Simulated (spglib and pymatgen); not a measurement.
This cell was written in a non-standard basis with a shifted origin.

```cif
data_Ge4Li8N8
_chemical_formula_sum 'Ge4 Li8 N8'
_space_group_name_H-M_alt 'P 1'
_space_group_IT_number 1
_cell_length_a 5.60542
_cell_length_b 8.72339
_cell_length_c 7.72516
_cell_angle_alpha 63.421
_cell_angle_beta 45.868
_cell_angle_gamma 50.016
loop_
_space_group_symop_operation_xyz
  'x, y, z'
loop_
_atom_site_label
_atom_site_type_symbol
_atom_site_fract_x
_atom_site_fract_y
_atom_site_fract_z
_atom_site_occupancy
Ge1 Ge 0.81320 0.29940 0.10713 1
Ge2 Ge 0.93748 0.02398 0.95813 1
Ge3 Ge 0.08862 0.52398 0.60713 1
Ge4 Ge 0.66206 0.79940 0.45813 1
Li1 Li 0.36842 0.75893 0.12573 1
Li2 Li 0.53941 0.32500 0.75923 1
Li3 Li 0.88465 0.82500 0.80603 1
Li4 Li 0.56290 0.06445 0.62573 1
Li5 Li 0.21127 0.99838 0.30603 1
Li6 Li 0.38226 0.56445 0.93953 1
Li7 Li 0.18778 0.25893 0.43953 1
Li8 Li 0.86603 0.49838 0.25923 1
N1 N 0.85142 0.81054 0.13626 1
N2 N 0.89926 0.51284 0.92900 1
N3 N 0.60156 0.31054 0.42900 1
N4 N 0.14912 0.01284 0.63626 1
N5 N 0.99937 0.78405 0.48314 1
N6 N 0.24409 0.03933 0.98314 1
N7 N 0.75131 0.53933 0.58212 1
N8 N 0.50659 0.28405 0.08212 1
```

Q: What is the symmetry of this crystal? Give space group, standard cell and sites.

A: Monoclinic, point group 2/m, Pearson symbol mP20; the primitive cell holds 20 atoms. Sites, in one of the equivalent choices of origin:

Space group P2₁/c (No. 14); a = 5.6054 Å, b = 6.6841 Å, c = 5.5493 Å, α = 90.00°, β = 92.34°, γ = 90.00°

```
atom  site  symmetry       x       y       z
----  ----  --------  ------  ------  ------
Li      4e         1  0.6834  0.4028  0.0931
Li      4e         1  0.0540  0.6633  0.2266
Ge      4e         1  0.3499  0.3623  0.4255
N       4e         1  0.2286  0.3511  0.1036
N       4e         1  0.3031  0.8776  0.0495
```

The structure is the DFT-relaxed one (GGA, GGA+U or r2SCAN) of Materials Project entry mp-1029776. Worked out with spglib and pymatgen to 0.01 Å.
